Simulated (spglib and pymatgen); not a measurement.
SrHBrO in C2/m

Space group C2/m (No. 12); a = 11.082 Å, b = 4.339 Å, c = 7.437 Å, α = γ = 90.00°, β = 106.79°

```json
[
 {"atom": "Sr", "site": "4i", "symmetry": "m", "x": "0.1983", "y": "0.5000", "z": "0.2762"},
 {"atom": "H", "site": "4i", "symmetry": "m", "x": "0.0560", "y": "0.0000", "z": "0.3810"},
 {"atom": "Br", "site": "4i", "symmetry": "m", "x": "0.3881", "y": "0.0000", "z": "0.1734"},
 {"atom": "O", "site": "4i", "symmetry": "m", "x": "0.1470", "y": "0.0000", "z": "0.4040"}
]
```

Q: Do the factor-group analysis of the Γ-point phonons.

A: Point group 2/m, 8 atoms in the primitive cell, 24 modes. Γ = 8Ag + 4Bg + 4Au + 8Bu. Acoustic: Au + 2Bu. IR active: 3Au + 6Bu. Raman active: 8Ag + 4Bg. Silent: none. (Labels as in phonopy's character tables, standard setting.)

Structure: Materials Project mp-1080045, relaxed with DFT. Worked out with spglib and pymatgen to 0.01 Å.
